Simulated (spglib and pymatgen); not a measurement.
# K3YV2O8 in P-3m1

```cif
data_K3O8V2Y
_chemical_formula_sum 'K3 Y1 V2 O8'
_space_group_name_H-M_alt 'P-3m1'
_space_group_IT_number 164
_space_group_name_Hall '-P 3 2"'
_cell_length_a 6.02136
_cell_length_b 6.02136
_cell_length_c 7.81691
_cell_angle_alpha 90.000
_cell_angle_beta 90.000
_cell_angle_gamma 120.000
loop_
_atom_site_label
_atom_site_type_symbol
_atom_site_symmetry_multiplicity
_atom_site_Wyckoff_symbol
_atom_site_fract_x
_atom_site_fract_y
_atom_site_fract_z
_atom_site_occupancy
K1 K 2 d 0.66667 0.33333 0.29328 1
K2 K 1 a 0.00000 0.00000 0.00000 1
Y1 Y 1 b 0.00000 0.00000 0.50000 1
V1 V 2 d 0.33333 0.66667 0.25148 1
O1 O 2 d 0.33333 0.66667 0.03630 1
O2 O 6 i 0.17411 0.34822 0.32811 1
```

### Question
Do the factor-group analysis of the Γ-point phonons.

### Answer
Point group -3m, 14 atoms in the primitive cell, 42 modes. Γ = 5A1g + A2g + 6Eg + A1u + 7A2u + 8Eu. Acoustic: A2u + Eu. IR active: 6A2u + 7Eu. Raman active: 5A1g + 6Eg. Silent: A2g + A1u. (Labels as in phonopy's character tables, standard setting.)

Coordinates from mp-1105034 of the Materials Project (computed, not measured). Analysis: spglib and pymatgen, 0.01 Å.
